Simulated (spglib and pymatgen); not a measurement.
**K4NaCl5 in I4/m**

Space group I4/m (No. 87); a = b = 9.7426 Å, c = 6.2110 Å, α = β = γ = 90.00°

| atom | site | symmetry | x | y | z |
|---|---|---|---|---|---|
| K | 8h | m.. | 0.4031 | 0.2012 | 0.0000 |
| Na | 2a | 4/m.. | 0.0000 | 0.0000 | 0.0000 |
| Cl | 8h | m.. | 0.0929 | 0.2837 | 0.0000 |
| Cl | 2b | 4/m.. | 0.0000 | 0.0000 | 0.5000 |

**Question.** Describe the stacking of atomic layers parallel to (101) and the surface mesh of an ideal cut.

**Answer.** Surface mesh 7.557 Å × 7.557 Å, angle 99.7°, area 56.28 Å². The stacking repeats (up to a lateral shift) every 5.237 Å. Layers (atoms within 0.1 Å grouped), per mesh:

```tsv
layer	height (Å)	atoms	formal charge	gap to next (Å)
1	0.00	Cl	-1	0.43
2	0.43	K	+1	0.57
3	1.00	Cl	-1	0.49
4	1.49	Na	+1	0.49
5	1.97	Cl	-1	0.57
6	2.54	K	+1	0.43
7	2.97	Cl	-1	0.63
8	3.60	K	+1	0.51
9	4.10	Cl	-1	0.51
10	4.61	K	+1	0.63
```

With formal charges K +1, Na +1, Cl -1: every repeat unit of whole layers carries a dipole, Tasker type III (polar); the ideal cut needs charge compensation.

Coordinates from mp-1223871 of the Materials Project (computed, not measured). Analysis: spglib and pymatgen, 0.01 Å.
